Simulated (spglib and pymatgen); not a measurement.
This cell was written in a non-standard basis with a shifted origin.

```cif
data_Fe8O20Te4
_chemical_formula_sum 'Fe8 O20 Te4'
_space_group_name_H-M_alt 'P 1'
_space_group_IT_number 1
_cell_length_a 15.62739
_cell_length_b 14.79164
_cell_length_c 12.05911
_cell_angle_alpha 38.727
_cell_angle_beta 52.878
_cell_angle_gamma 18.823
loop_
_space_group_symop_operation_xyz
  'x, y, z'
loop_
_atom_site_label
_atom_site_type_symbol
_atom_site_fract_x
_atom_site_fract_y
_atom_site_fract_z
_atom_site_occupancy
Fe1 Fe 0.21925 0.04449 0.20254 1
Fe2 Fe 0.12405 0.13969 0.70254 1
Fe3 Fe 0.77625 0.27219 0.87874 1
Fe4 Fe 0.67825 0.21529 0.75674 1
Fe5 Fe 0.91945 0.12899 0.37874 1
Fe6 Fe 0.12125 0.98759 0.08054 1
Fe7 Fe 0.97805 0.13079 0.58054 1
Fe8 Fe 0.77345 0.12009 0.25674 1
O1 O 0.98455 0.51789 0.39544 1
O2 O 0.74455 0.75789 0.89544 1
O3 O 0.65535 0.32289 0.31294 1
O4 O 0.24215 0.93689 0.64634 1
O5 O 0.98875 0.19029 0.14634 1
O6 O 0.46335 0.38429 0.89314 1
O7 O 0.05315 0.28409 0.78664 1
O8 O 0.73415 0.29349 0.51514 1
O9 O 0.15295 0.50189 0.06384 1
O10 O 0.43915 0.38089 0.67264 1
O11 O 0.90875 0.06949 0.81294 1
O12 O 0.23435 0.79329 0.01514 1
O13 O 0.84435 0.97569 0.17264 1
O14 O 0.63635 0.67329 0.56614 1
O15 O 0.66315 0.46649 0.94414 1
O16 O 0.26115 0.58649 0.39314 1
O17 O 0.45835 0.87889 0.28664 1
O18 O 0.43415 0.87549 0.06614 1
O19 O 0.91295 0.74189 0.56384 1
O20 O 0.16335 0.96629 0.44414 1
Te1 Te 0.69915 0.02329 0.66914 1
Te2 Te 0.19835 0.23649 0.29014 1
Te3 Te 0.57735 0.14509 0.16914 1
Te4 Te 0.32015 0.11469 0.79014 1
```

### Question
Find the space group, the conventional cell and the occupied Wyckoff positions.

### Answer
Monoclinic, point group 2/m, Pearson symbol mP32; the primitive cell holds 32 atoms. Sites, in one of the equivalent choices of origin:

Space group P2₁/c (No. 14); a = 7.7770 Å, b = 5.0421 Å, c = 10.9544 Å, α = γ = 90.00°, β = 102.99°

```
atom  site  symmetry       x       y       z
----  ----  --------  ------  ------  ------
Fe      4e         1  0.1851  0.0476  0.0920
Fe      4e         1  0.0302  0.0716  0.3689
Te      4e         1  0.6438  0.0609  0.1667
O       4e         1  0.1004  0.8733  0.2329
O       4e         1  0.2586  0.2974  0.4344
O       4e         1  0.9490  0.2499  0.0155
O       4e         1  0.5762  0.3800  0.3396
O       4e         1  0.2310  0.3989  0.1825
```

Coordinates from mp-560112 of the Materials Project (computed, not measured). (spglib and pymatgen; tolerance 0.01 Å.)
